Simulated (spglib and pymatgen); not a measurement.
# SmNiAs in P-6m2

Space group P-6m2 (No. 187); a = b = 4.058 Å, c = 4.014 Å, α = β = 90.00°, γ = 120.00°

| atom | site | symmetry | x | y | z |
|---|---|---|---|---|---|
| Sm | 1a | -6m2 | 0.0000 | 0.0000 | 0.0000 |
| Ni | 1d | -6m2 | 0.3333 | 0.6667 | 0.5000 |
| As | 1f | -6m2 | 0.6667 | 0.3333 | 0.5000 |

Task: Do the factor-group analysis of the Γ-point phonons.

Result: Point group -6m2, 3 atoms in the primitive cell, 9 modes. Γ = 3E' + 3A2''. Acoustic: E' + A2''. IR active: 2E' + 2A2''. Raman active: 2E'. Silent: none. (Labels as in phonopy's character tables, standard setting.)

Structure: Materials Project mp-16734, relaxed with DFT. (spglib and pymatgen; tolerance 0.01 Å.)
